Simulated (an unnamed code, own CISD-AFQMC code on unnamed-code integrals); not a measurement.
HFSi, SMILES `F[SiH]` (lower singlet) (charge 0, multiplicity 1). This singlet lies 1.68 eV below the relaxed triplet at the level composite: frozen-core CCSD(T) with HF/cc-pVQZ and the correlation energy extrapolated as X^-3 from cc-pVTZ and cc-pVQZ, plus CCSDT(Q) minus CCSD(T) in cc-pVDZ // PBE0-D3(BJ)/def2-TZVP (unnamed code).

Cartesian coordinates (Å):
SMILES: [SiH]F
```xyz
3

F      1.2064    -0.2928     0.0000
Si    -0.0655     0.6980     0.0000
H     -1.1409    -0.4053     0.0000
```
Charge 0, spin multiplicity 1.

Frozen-core correlation energies in cc-pVDZ at a geometry from PBE0-D3(BJ)/def2-TZVP, on an HF energy of -388.94755 Ha (<S^2> = 0.00, restricted and unstable towards unrestricted orbitals). Wave-function levels are from the unnamed code, the walk from an own CISD-AFQMC code on the unnamed code integrals (time step 0.005/Ha, trial state from CCSD amplitudes, largest double 0.09).

```tsv
level	correlation energy (mHa)
MP2	-269.4
CCSD	-290.5
CCSD(T)	-296.0
CCSDTQ	-297.1
```

**Question.** What correlation energy does phaseless AFQMC give, and where does it lie among these levels?

**Answer.** -296.9 ± 0.4 mHa (one standard error). AFQMC minus each level: MP2 -27.5 mHa, CCSD -6.4 mHa, CCSD(T) -0.9 mHa, CCSDTQ +0.2 mHa.
